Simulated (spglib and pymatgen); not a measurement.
Simulated powder pattern, Cu Kα1, λ = 1.54056 Å (kinematic, ideal powder, no thermal factors, no anomalous dispersion; the 14 strongest lines at most, above 1 %, up to 2θ = 90°):

| 2θ (°) | I/Imax (%) |
|---|---|
| 14.08 | 75 |
| 15.47 | 46 |
| 16.16 | 49 |
| 18.57 | 27 |
| 24.26 | 20 |
| 30.31 | 41 |
| 30.42 | 100 |
| 39.22 | 34 |
| 39.31 | 47 |
| 43.73 | 16 |
| 47.34 | 34 |
| 47.57 | 16 |
| 51.25 | 19 |
| 78.18 | 13 |

Q: Pick the candidate that matches the pattern.
A. TaCr2, Fd-3m, origin choice 1 (No. 227), a = b = c = 6.8979 Å, α = β = γ = 90.00°
B. Ta2Al, P4₂/mnm (No. 136), a = b = 9.9046 Å, c = 5.1955 Å, α = β = γ = 90.00°
C. TaBr5, Pnma (No. 62), a = 13.3133 Å, b = 19.0973 Å, c = 6.3375 Å, α = β = γ = 90.00°
D. HgBr2, Cmc2₁ (No. 36), a = 4.7305 Å, b = 6.8541 Å, c = 12.7855 Å, α = β = γ = 90.00°

A: C, TaBr5, Pnma (No. 62), a = 13.3133 Å, b = 19.0973 Å, c = 6.3375 Å, α = β = γ = 90.00°

Other candidates: Ta2Al, DFT-relaxed, Materials Project mp-1193531; TaCr2, DFT-relaxed, Materials Project mp-2385; HgBr2, DFT-relaxed, Materials Project mp-23292.

Coordinates from mp-568846 of the Materials Project (computed, not measured). By spglib and pymatgen, symprec 0.01 Å.
